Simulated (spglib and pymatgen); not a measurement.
## Ba3CrO5: one structure

Space group I4/mcm (No. 140); a = b = 7.3335 Å, c = 11.7473 Å, α = β = γ = 90.00°

```json
[
 {"atom": "Ba", "site": "4a", "symmetry": "422", "x": "0.0000", "y": "0.0000", "z": "0.2500"},
 {"atom": "Ba", "site": "8h", "symmetry": "m.2m", "x": "0.1790", "y": "0.3210", "z": "0.0000"},
 {"atom": "Cr", "site": "4b", "symmetry": "-42m", "x": "0.0000", "y": "0.5000", "z": "0.2500"},
 {"atom": "O", "site": "4c", "symmetry": "4/m..", "x": "0.0000", "y": "0.0000", "z": "0.0000"},
 {"atom": "O", "site": "16l", "symmetry": "..m", "x": "0.3647", "y": "0.1353", "z": "0.1579"}
]
```

Compute the powder pattern for Co Kα radiation (λ = 1.79026 Å).

Simulated powder pattern, Co Kα, λ = 1.79026 Å (kinematic, ideal powder, no thermal factors, no anomalous dispersion; the 30 strongest lines at most, above 1 %, up to 2θ = 90°):

```
2θ (°)  I/Imax (%)    hkl
------  ----------  -----
17.53          4.4  (002)
26.63           14  (112)
32.92           47  (211)
33.45          100  (202)
35.49           35  (004)
40.39           26  (220)
41.71           55  (213)
45.41           23  (310)
54.84           21  (224)
55.90           13  (215)
58.51          3.6  (116)
58.92           12  (314)
61.20           17  (411)
61.52          6.7  (402)
62.38          3.0  (330)
62.43           18  (206)
65.34           12  (332)
66.17          7.5  (420)
67.11           15  (413)
69.05          4.3  (422)
70.28          3.4  (404)
73.62          4.7  (217)
75.12          4.8  (008)
77.39          8.7  (424)
78.28          8.8  (415)
79.70          4.4  (512)
83.96          5.2  (406)
87.39          8.2  (336)
88.20          3.7  (523)
88.94          5.6  (228)
```

Coordinates from mp-19197 of the Materials Project (computed, not measured). (spglib and pymatgen; tolerance 0.01 Å.)
